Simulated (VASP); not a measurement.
# A VASP study of Ni2N (PBEsol + D3(BJ) + U): structure first, properties next, part 4 of 8

Aim: relax Ni2N, then compute properties on the relaxed cell. The cell is invented: other elements were put on sites of a known structure type. It may not be a known or stable phase.

VASP 6.6.1, plane waves and PAW; the level of theory is named at each step.

Still holding for the runs below: The magnetic state follows from one typed start and may not be the lowest. The k-mesh is coarse for a metal.

So far. Step 3 (Second relaxation): It ends with forces under 0.001 eV/Å and a pressure of 0.04 GPa. Step 4 (Density, ELF and potential (PBEsol + D3(BJ) + U)): In this run the pressure is 0.05 GPa, small enough to go on. The relaxed cell has a = 2.746, c = 3.938 Å (conventional setting).

## (5) Band structure (PBEsol + D3(BJ) + U)

Level of this step: PBEsol with D3(BJ), DFT+U (Ni d 4.5 eV), spin-polarised from an antiferromagnetic start; plane waves and PAW (Ni, N); invented cell (VASP).

Levels along the symmetry lines show where the bands peak and cross; KPOINTS_OPT computes them in the converged potential.

INCAR reads:

```
SYSTEM = Ni2N
PREC = Accurate
ENCUT = 520
EDIFF = 1E-06
NELM = 100
ISMEAR = 0
SIGMA = 0.05
LREAL = .FALSE.
ALGO = Normal
GGA = PS
IVDW = 12
ISPIN = 2
MAGMOM = 0.539 -0.539 0
LDAU = .TRUE.
LDAUTYPE = 2
LDAUL = 2 -1
LDAUU = 4.5 0
LDAUJ = 0 0
LDAUPRINT = 1
LASPH = .TRUE.
LMAXMIX = 4
LORBIT = 11
LWAVE = .FALSE.
LCHARG = .FALSE.
```

POSCAR reads:

```
Ni2N
1.0
    2.7464493590      0.0000000000      0.0000000000
   -1.3732246795      2.3784949187      0.0000000000
    0.0000000000      0.0000000000      3.9377165014
Ni N
2 1
Direct
    0.6666666700      0.3333333300      0.7423674599
    0.3333333300      0.6666666700      0.2576325401
    0.0000000000      0.0000000000      0.0000000000
```

KPOINTS reads:

```
Automatic mesh
0
Gamma
8 8 5
0 0 0
```

KPOINTS_OPT reads:

```
Line mode
16
Line-mode
Reciprocal
  0.00000000   0.00000000   0.00000000 GAMMA
  0.50000000   0.00000000   0.00000000 M

  0.50000000   0.00000000   0.00000000 M
  0.33333333   0.33333333   0.00000000 K

  0.33333333   0.33333333   0.00000000 K
  0.00000000   0.00000000   0.00000000 GAMMA

  0.00000000   0.00000000   0.00000000 GAMMA
  0.00000000   0.00000000   0.50000000 A

  0.00000000   0.00000000   0.50000000 A
  0.50000000   0.00000000   0.50000000 L

  0.50000000   0.00000000   0.50000000 L
  0.33333333   0.33333333   0.50000000 H

  0.33333333   0.33333333   0.50000000 H
  0.00000000   0.00000000   0.50000000 A

  0.50000000   0.00000000   0.50000000 L
  0.50000000   0.00000000   0.00000000 M

  0.33333333   0.33333333   0.00000000 K
  0.33333333   0.33333333   0.50000000 H
```

PAW data sets: Ni and N (PBE family, release 64).

Launch:

```
> mpirun -np 1 vasp_std
```

The log of the run:

```text
[... set-up lines as in an earlier step ...]
 entering main loop
       N       E                     dE             d eps       ncg     rms          rms(c)
DAV:   1     0.135058181583E+03    0.13506E+03   -0.12446E+04  2600   0.220E+03
DAV:   2    -0.776307139362E+01   -0.14282E+03   -0.13906E+03  2720   0.333E+02
DAV:   3    -0.173388440227E+02   -0.95758E+01   -0.94039E+01  2648   0.106E+02
DAV:   4    -0.175512761137E+02   -0.21243E+00   -0.21210E+00  3056   0.157E+01
DAV:   5    -0.175550884908E+02   -0.38124E-02   -0.38121E-02  2824   0.190E+00    0.250E+01
DAV:   6    -0.171369053580E+02    0.41818E+00   -0.29088E+01  3344   0.120E+02    0.161E+01
DAV:   7    -0.150647681701E+02    0.20721E+01   -0.12036E+01  3208   0.785E+01    0.833E+00
DAV:   8    -0.151239564266E+02   -0.59188E-01   -0.83661E-01  3312   0.134E+01    0.311E+00
DAV:   9    -0.151295205698E+02   -0.55641E-02   -0.89026E-02  4040   0.467E+00    0.895E-01
DAV:  10    -0.151360223279E+02   -0.65018E-02   -0.32413E-02  4048   0.307E+00    0.478E-01
DAV:  11    -0.151403743312E+02   -0.43520E-02   -0.28103E-02  4400   0.276E+00    0.245E-01
DAV:  12    -0.151424173063E+02   -0.20430E-02   -0.23101E-02  4352   0.263E+00    0.129E-01
DAV:  13    -0.151428312641E+02   -0.41396E-03   -0.41385E-03  4056   0.103E+00    0.722E-02
DAV:  14    -0.151429531411E+02   -0.12188E-03   -0.24199E-03  4512   0.902E-01    0.202E-02
DAV:  15    -0.151429680815E+02   -0.14940E-04   -0.14880E-04  2840   0.143E-01    0.101E-02
DAV:  16    -0.151429686501E+02   -0.56864E-06   -0.65550E-06  2832   0.592E-02
   1 F= -.16137129E+02 E0= -.16135754E+02  d E =-.274987E-02  mag=    -0.0000
 Start KPOINTS_OPT (optional k-point list driver)
k-point batch [1-40\144]
       N       E                     dE             ncg
DAV:   1     0.104275423285E+05   -0.24666E+05     2584
DAV:   2     0.527933406390E+04   -0.51482E+04     2720
DAV:   3     0.498089681656E+04   -0.29844E+03     2720
DAV:   4     0.497549267585E+04   -0.54041E+01     3088
DAV:   5     0.497540172571E+04   -0.90950E-01     2872
DAV:   6     0.497539753610E+04   -0.41896E-02     3752
DAV:   7     0.497539746152E+04   -0.74576E-04     2928
DAV:   8     0.497539745872E+04   -0.27988E-05     2272
DAV:   9     0.497539745862E+04   -0.99870E-07     1648
[...]
k-point batch [121-144\144]
       N       E                     dE             ncg
DAV:   1     0.197240777828E+05   -0.22406E+05     1560
DAV:   2     0.167464707626E+05   -0.29776E+04     1592
DAV:   3     0.165689361706E+05   -0.17753E+03     1568
DAV:   4     0.165652578284E+05   -0.36783E+01     1776
DAV:   5     0.165651874228E+05   -0.70406E-01     1600
DAV:   6     0.165651845581E+05   -0.28647E-02     2144
DAV:   7     0.165651844903E+05   -0.67739E-04     1664
DAV:   8     0.165651844882E+05   -0.21120E-05     1168
DAV:   9     0.165651844881E+05   -0.75761E-07      888
```

Wall time 93 s (1 MPI rank of AMD EPYC 7R43, shared host); peak memory 0.15 GiB.

From OUTCAR (step 5):

```text
   NELECT =      25.0000    total number of electrons

atom =   1  type =  1  l = 2

 onsite density matrix

spin component  1

  0.9297  0.0000 -0.0000  0.0431  0.0000
  0.0000  0.9041  0.0000 -0.0000  0.0431
 -0.0000  0.0000  0.9412  0.0000  0.0000
  0.0431 -0.0000  0.0000  0.9041 -0.0000
  0.0000  0.0431  0.0000 -0.0000  0.9297

spin component  2

  0.7986 -0.0000 -0.0000  0.1630 -0.0000
 -0.0000  0.7715  0.0000 -0.0000  0.1630
 -0.0000  0.0000  0.9392 -0.0000  0.0000
  0.1630 -0.0000 -0.0000  0.7715  0.0000
 -0.0000  0.1630  0.0000  0.0000  0.7986

 occupancies and eigenvectors

  o =  0.6215  v =  0.0000  0.0000  0.0000  0.0000  0.0000  0.6772  0.0000  0.0000 -0.7358  0.0000      0.0000  0.0000  0.0000  0.0000  0.0000  0.0000  0.0000  0.0000  0.0000  0.0000
  o =  0.6215  v =  0.0000  0.0000  0.0000  0.0000  0.0000  0.0000  0.7358  0.0000 -0.0000 -0.6772      0.0000  0.0000  0.0000  0.0000  0.0000  0.0000  0.0000  0.0000  0.0000  0.0000
  o =  0.8720  v = -0.5983  0.0000 -0.0000  0.8013  0.0000  0.0000  0.0000  0.0000  0.0000  0.0000      0.0000  0.0000  0.0000  0.0000  0.0000  0.0000  0.0000  0.0000  0.0000  0.0000
  o =  0.8720  v =  0.0000  0.8013  0.0000  0.0000 -0.5983  0.0000  0.0000  0.0000  0.0000  0.0000      0.0000  0.0000  0.0000  0.0000  0.0000  0.0000  0.0000  0.0000  0.0000  0.0000
  o =  0.9392  v =  0.0000  0.0000  0.0000  0.0000  0.0000  0.0000 -0.0000  1.0000  0.0000 -0.0000      0.0000  0.0000  0.0000  0.0000  0.0000  0.0000  0.0000  0.0000  0.0000  0.0000
  o =  0.9412  v =  0.0000 -0.0000  1.0000  0.0000 -0.0000  0.0000  0.0000  0.0000  0.0000  0.0000      0.0000  0.0000  0.0000  0.0000  0.0000  0.0000  0.0000  0.0000  0.0000  0.0000
  o =  0.9486  v =  0.0000  0.0000  0.0000  0.0000  0.0000 -0.7358  0.0000  0.0000 -0.6772  0.0000      0.0000  0.0000  0.0000  0.0000  0.0000  0.0000  0.0000  0.0000  0.0000  0.0000
  o =  0.9486  v =  0.0000  0.0000  0.0000  0.0000  0.0000  0.0000 -0.6772 -0.0000 -0.0000 -0.7358      0.0000  0.0000  0.0000  0.0000  0.0000  0.0000  0.0000  0.0000  0.0000  0.0000
  o =  0.9619  v = -0.8013  0.0000  0.0000 -0.5983 -0.0000  0.0000  0.0000  0.0000  0.0000  0.0000      0.0000  0.0000  0.0000  0.0000  0.0000  0.0000  0.0000  0.0000  0.0000  0.0000
  o =  0.9619  v =  0.0000  0.5983  0.0000  0.0000  0.8013  0.0000  0.0000  0.0000  0.0000  0.0000      0.0000  0.0000  0.0000  0.0000  0.0000  0.0000  0.0000  0.0000  0.0000  0.0000

atom =   2  type =  1  l = 2

 onsite density matrix

spin component  1

  0.7986  0.0000 -0.0000  0.1630 -0.0000
  0.0000  0.7715  0.0000 -0.0000  0.1630
 -0.0000  0.0000  0.9392 -0.0000  0.0000
  0.1630 -0.0000 -0.0000  0.7715 -0.0000
 -0.0000  0.1630  0.0000 -0.0000  0.7986

spin component  2

  0.9297  0.0000 -0.0000  0.0431 -0.0000
  0.0000  0.9041  0.0000 -0.0000  0.0431
 -0.0000  0.0000  0.9412 -0.0000  0.0000
  0.0431 -0.0000 -0.0000  0.9041  0.0000
 -0.0000  0.0431  0.0000  0.0000  0.9297

 occupancies and eigenvectors

  o =  0.6215  v = -0.6772  0.0000 -0.0000  0.7358 -0.0000  0.0000  0.0000  0.0000  0.0000  0.0000      0.0000  0.0000  0.0000  0.0000  0.0000  0.0000  0.0000  0.0000  0.0000  0.0000
  o =  0.6215  v =  0.0000  0.7358  0.0000 -0.0000 -0.6772  0.0000  0.0000  0.0000  0.0000  0.0000      0.0000  0.0000  0.0000  0.0000  0.0000  0.0000  0.0000  0.0000  0.0000  0.0000
  o =  0.8720  v =  0.0000  0.0000  0.0000  0.0000  0.0000 -0.5983  0.0000 -0.0000  0.8013 -0.0000      0.0000  0.0000  0.0000  0.0000  0.0000  0.0000  0.0000  0.0000  0.0000  0.0000
  o =  0.8720  v =  0.0000  0.0000  0.0000  0.0000  0.0000  0.0000 -0.8013 -0.0000 -0.0000  0.5983      0.0000  0.0000  0.0000  0.0000  0.0000  0.0000  0.0000  0.0000  0.0000  0.0000
  o =  0.9392  v =  0.0000  0.0000 -1.0000 -0.0000  0.0000  0.0000  0.0000  0.0000  0.0000  0.0000      0.0000  0.0000  0.0000  0.0000  0.0000  0.0000  0.0000  0.0000  0.0000  0.0000
  o =  0.9412  v =  0.0000  0.0000  0.0000  0.0000  0.0000  0.0000  0.0000 -1.0000 -0.0000  0.0000      0.0000  0.0000  0.0000  0.0000  0.0000  0.0000  0.0000  0.0000  0.0000  0.0000
  o =  0.9486  v = -0.7358  0.0000  0.0000 -0.6772  0.0000  0.0000  0.0000  0.0000  0.0000  0.0000      0.0000  0.0000  0.0000  0.0000  0.0000  0.0000  0.0000  0.0000  0.0000  0.0000
  o =  0.9486  v =  0.0000 -0.6772 -0.0000 -0.0000 -0.7358  0.0000  0.0000  0.0000  0.0000  0.0000      0.0000  0.0000  0.0000  0.0000  0.0000  0.0000  0.0000  0.0000  0.0000  0.0000
  o =  0.9619  v =  0.0000  0.0000  0.0000  0.0000  0.0000 -0.8013  0.0000  0.0000 -0.5983  0.0000      0.0000  0.0000  0.0000  0.0000  0.0000  0.0000  0.0000  0.0000  0.0000  0.0000
  o =  0.9619  v =  0.0000  0.0000  0.0000  0.0000  0.0000  0.0000  0.5983  0.0000  0.0000  0.8013      0.0000  0.0000  0.0000  0.0000  0.0000  0.0000  0.0000  0.0000  0.0000  0.0000

 E-fermi :   9.9292

 spin component 1
 k-point     1 :       0.0000    0.0000    0.0000
  band No.  band energies     occupation
    ...
      9       6.9996      1.00000
     10       6.9996      1.00000
     11       7.5374      1.00000
     12       7.5374      1.00000
     13       9.2756      1.00000
     14      12.5991      0.00000
     15      12.5991      0.00000
     16      19.3104      0.00000

 k-point     2 :       0.1250   -0.0000    0.0000
  band No.  band energies     occupation
    ...
      9       7.0576      1.00000
     10       7.0820      1.00000
     11       7.7687      1.00000
     12       8.3142      1.00000
     13       9.5272      1.00000
     14      12.0302      0.00000
     15      12.3997      0.00000
     16      20.1969      0.00000

 Edisp (eV)   -0.99416

  Total       0.00422     0.00422     0.01626     0.00000    -0.00000     0.00000
  in kB       0.26303     0.26303     1.01259     0.00000    -0.00000     0.00000
  external pressure =        0.51 kB  Pullay stress =        0.00 kB

 POSITION                                       TOTAL-FORCE (eV/Angst)
 -----------------------------------------------------------------------------------
      1.37322      0.79283      2.92323        -0.000000      0.000000     -0.000497
     -0.00000      1.58566      1.01448         0.000000     -0.000000      0.000497
      0.00000      0.00000      0.00000         0.000000      0.000000      0.000000
 -----------------------------------------------------------------------------------
    total drift:                                0.000000      0.000000     -0.000000

  FREE ENERGIE OF THE ION-ELECTRON SYSTEM (eV)
  ---------------------------------------------------
  free  energy   TOTEN  =       -16.1371289263 eV

  energy  without entropy=      -16.1343790563  energy(sigma->0) =      -16.13575399

[... 10 parts as in an earlier step ...]

[... 8 further parts left out ...]
```

Numbers from this step:

```
SCF cycles : 16
pressure   : 0.05129 GPa
```

Both spin channels agree. Electronic bands along the path, in eV, zero at the Fermi level; # counts the bands kept:

```tsv
point	#9	#10	#11	#12	#13
Γ	-2.93	-2.39	-2.39	-0.65	2.67
0.47 of the way	-2.57	-1.86	-0.66	0.10	1.38
M	-1.48	-1.42	-1.32	-0.22	0.80
0.53 of the way	-1.87	-1.48	-1.32	-0.36	1.02
K	-1.90	-1.53	-1.18	-1.09	1.46
0.47 of the way	-2.23	-1.90	-0.21	0.44	1.19
Γ	-2.93	-2.39	-2.39	-0.65	2.67
0.47 of the way	-2.75	-2.05	-2.05	0.58	2.43
A	-2.43	-1.76	-1.76	2.04	2.09
0.47 of the way	-2.35	-1.97	-1.94	0.75	2.11
L	-2.16	-1.75	-1.50	-0.91	2.00
0.53 of the way	-1.99	-1.83	-1.13	-0.36	1.13
H	-2.36	-1.27	-0.78	-0.40	0.88
0.47 of the way	-2.41	-1.98	-1.81	0.68	1.33
A	-2.43	-1.76	-1.76	2.04	2.09
jump to L	-2.16	-1.75	-1.50	-0.91	2.00
0.47 of the way	-1.73	-1.69	-1.44	-0.61	1.53
M	-1.48	-1.42	-1.32	-0.22	0.80
jump to K	-1.90	-1.53	-1.18	-1.09	1.46
0.47 of the way	-2.05	-1.45	-1.02	-0.76	1.21
H	-2.36	-1.27	-0.78	-0.40	0.88
```

Of the projections kept (Ni, N), the largest for each band there; the rest of the weight can lie on other orbitals:

```tsv
point	#9	#10	#11	#12	#13
Γ	Ni 0.99	Ni 0.93	Ni 0.93	Ni 0.72	Ni 0.62
M	Ni 0.92	Ni 0.92	Ni 0.96	Ni 0.77	Ni 0.75
K	Ni 0.96	Ni 0.89	Ni 0.94	Ni 0.91	Ni 0.81
Γ	Ni 0.99	Ni 0.93	Ni 0.93	Ni 0.72	Ni 0.62
A	Ni 1.00	Ni 0.96	Ni 0.96	N 0.54	Ni 0.56
L	Ni 0.95	Ni 0.96	Ni 0.96	Ni 0.83	Ni 0.73
```

There is no gap at this level.

Of the bands kept, 1 crosses the Fermi level on this path.

(Part 4 of 8 ends here.)

[Lines on the potential files, build, host, timing and source positions are cut from VASP's logs without a mark.]

[Logs are printed without paths, hosts, clocks, repeated set-up lines and the standing remarks that a program may print on its own settings, such as how far it seeks lower states.]

[Hosts, paths, dates, database ids (printed as entryN), source tags and the programs' standing remarks are cut or masked in the printed files.]

[A measured line is paired with the nearest computed mode of its activity, which favours agreement.]

[In band tables of VASP the shares of atoms and orbitals are scaled to a sum of 1 inside the atoms' spheres.]
